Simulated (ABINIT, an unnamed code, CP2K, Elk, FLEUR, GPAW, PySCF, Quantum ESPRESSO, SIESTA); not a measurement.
Code comparison for Ca2Ge (Fm-3m, 3 atoms in the cell)

Self-consistent single point, at a second geometry (lattice scaled by 0.98). First geometry:

```xyz
3
Lattice="0.0000 3.6649 3.6649 3.6649 0.0000 3.6649 3.6649 3.6649 0.0000" Properties=species:S:1:pos:R:3 pbc="T T T"
Ca     5.4973     5.4973     5.4973
Ca     1.8324     1.8324     1.8324
Ge     0.0000     0.0000     0.0000
```

Shared settings, as the unnamed code writes them: kpoints.mp_grid.grid = 4 4 4; scf.occupations.method = fixed. Potentials and cutoffs stand in the table.

| code | model | ΔF from the first geometry (meV/atom) | pressure (GPa) | gap on the mesh (eV) | cutoff |
|---|---|---|---|---|---|
| Quantum ESPRESSO | PBEsol, PseudoDojo standard norm-conserving (PBESOL) pseudopotentials | -24.4 | -1.09 | 0.532 | 80 Ry |
| ABINIT | PBEsol, norm-conserving pseudopotentials (PseudoDojo nc-sr-04 PBEsol standard) | -24.4 | -1.09 | 0.532 | 78 Ry |
| FLEUR | PBEsol, all-electron FLAPW (FLEUR), scalar-relativistic valence | -23.3 | – | 0.544 | Kmax 3.8 1/bohr |
| CP2K | PBEsol, GPW, DZVP-MOLOPT-SR-GTH basis, GTH-PBE potentials (GTH_POTENTIALS) | -4.8 | 0.68 | 0.469 | grid 500 Ry |
| unnamed code | PBEsol, default PAW files made with PBE | -24.1 | -1.07 | 0.532 | default |
| GPAW | PBEsol, GPAW PAW datasets PBEsol (made by gpaw-setup) | -21.7 | -0.87 | 0.532 | 550 eV |
| SIESTA | GGA PBEsol, numerical atomic orbitals DZP, PseudoDojo PBEsol standard norm-conserving potentials (rewritten from UPF to PSML) | 47.6 | 5.72 | 0.639 | grid 300 Ry |
| Elk | PBEsol, all-electron FP-LAPW, Elk's shipped species files, APW+lo basis with extra local orbitals | -24.2 | – | 0.530 | rgkmax 8 |
| PySCF | PBESOL, Gaussian basis gth-dzvp-molopt-sr, GTH pseudopotentials gth-pbe, FFT density fitting with multigrid | -4.8 | – | 0.469 | grid 110 Ha |

A dash marks a value that a program does not give, or that is left out as unsure.

Gaps are read on the mesh.

The spread over the programs that give each value: ΔF from the first geometry within 72.0 meV/atom; pressure within 6.81 GPa; gap on the mesh within 0.170 eV.

CP2K, SIESTA and PySCF use small atom-centred bases, whose incompleteness enters pressures, forces and empty levels differently from a plane-wave cutoff. FLEUR and Elk treat all electrons, but the usual bases taken here (sphere radii, linearisation, local orbitals, empty states) were not tested for convergence, so the values are no reference for the others. The unnamed code's pressure is given at a fixed set of plane waves, as the other plane-wave codes print theirs. In the pressure, CP2K (by 1.76) and SIESTA (by 6.79) lie more than 1 GPa from the median of the plane-wave programs.

The starting cell comes from a database of computed structures (which also holds hypothetical and non-ambient phases and stackings), without a prior relaxation at this level. Its lattice was rescaled by a random factor within 2.5 % of one. For this run, on top of that: lattice scaled by 0.98.

Keys are those of the unnamed code.
